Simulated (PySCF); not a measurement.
Gas-phase reaction: 2 In(CH3)3.NH3 + C3H4 (allene) + C3H8 = 2 In(CH3)3 + 2 (CH3)3N

Computed with PySCF and rigid-rotor harmonic-oscillator thermochemistry at 1 bar. † marks an energy on the PBE0/def2-TZVP geometry and frequencies. CCSD(T) freezes the core. All species are closed-shell singlets. B3LYP is the form with VWN-RPA correlation. In: scalar-relativistic def2 core potential, no spin-orbit coupling. Adducts (In(CH3)3.NH3) have no counterpoise correction, and HF, PBE, BLYP, B3LYP and PBE0 lack dispersion. Methyl groups turn as free rotors in In(CH3)3. In(CH3)3.NH3: computed as isolated molecules; such fragments, hydroxides, amides, oligomers or adducts are transient or little studied in the gas. CCSD(T) isn't extrapolated to the basis-set limit. The harmonic model lacks anharmonicity and excited electronic states, which grow with temperature; levels with a mode under 35 cm⁻¹ are left out. Internal rotation in C3H8, (CH3)3N is treated as a harmonic vibration of one conformer, which makes the entropy rough. Soft modes under 120 cm⁻¹ make the harmonic entropy rough for In(CH3)3.NH3, In(CH3)3.

ΔH° and ΔS° at 298 K: B3LYP/def2-TZVP† 64 kJ, -108 J/K; BLYP/def2-TZVP† 78 kJ, -108 J/K; CCSD(T)/def2-SVP† 61 kJ, -108 J/K.

**Question.** With the heat capacities included, give log10 K (1 bar) at 500, 600, 1000, 1200, 2500 K from B3LYP/def2-TZVP†, BLYP/def2-TZVP†, CCSD(T)/def2-SVP†.

**Answer.** 
```
T (K)  B3LYP/def2-TZVP†  BLYP/def2-TZVP†  CCSD(T)/def2-SVP†
-----  ----------------  ---------------  -----------------
500               -12.8            -14.2              -12.4
600               -11.9            -13.1              -11.6
1000              -10.6            -11.3              -10.4
1200              -10.3            -10.9              -10.2
2500              -10.0            -10.3              -10.0
```
